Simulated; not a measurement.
Related cells compared by their density of states at the Fermi level.

Cell A: TiRh (CsCl type, Pm-3m), 2 atoms in the cell; spin state with PBE: run without spin, k-point mesh 16×16×16 on the run's own vectors.
```
RhTi
1.0
    3.11092     0.00000     0.00000
    0.00000     3.11092     0.00000
    0.00000     0.00000     3.11092
Ti Rh
1 1
Direct
  0.50000   0.50000   0.50000
  0.00000   0.00000   0.00000
```

Cell B: TiRh (P4/mmm), 2 atoms in the cell; spin state with PBE: run without spin, k-point mesh 16×16×14 on the run's own vectors.
```
CELL_PARAMETERS angstrom
      2.96886     0.00000     0.00000
      0.00000     2.96886     0.00000
      0.00000     0.00000     3.40397
ATOMIC_POSITIONS crystal
  Rh 0.00000 0.00000 0.00000
  Ti 0.50000 0.50000 0.50000
```

Computed with an electronic-structure code (plane waves, PAW), the program's default PAW set, cutoff 500 eV. The structures are at rest with PBE; other levels are single points on them. Neutral cells; Fermi-Dirac smearing of at most 0.10 eV in the solids, energies taken to zero width. The lattices are those relaxed with PBE, so at other levels the solids can be strained. Spin-orbit coupling is left out. A dispersion term ran beside these levels; it doesn't touch the electrons. Both spins, broadened by a Gaussian of 0.2 eV on the run's mesh.

**Question.** Predict the density of states at the Fermi level (states/eV per atom) of each cell with r2SCAN.

**Answer.** 
| system | r2SCAN |
|---|---|
| A | 1.3 |
| B | 1.1 |

With r2SCAN the value of A exceeds that of B by 0.2 states/eV per atom.

The program is a code for electronic structure.
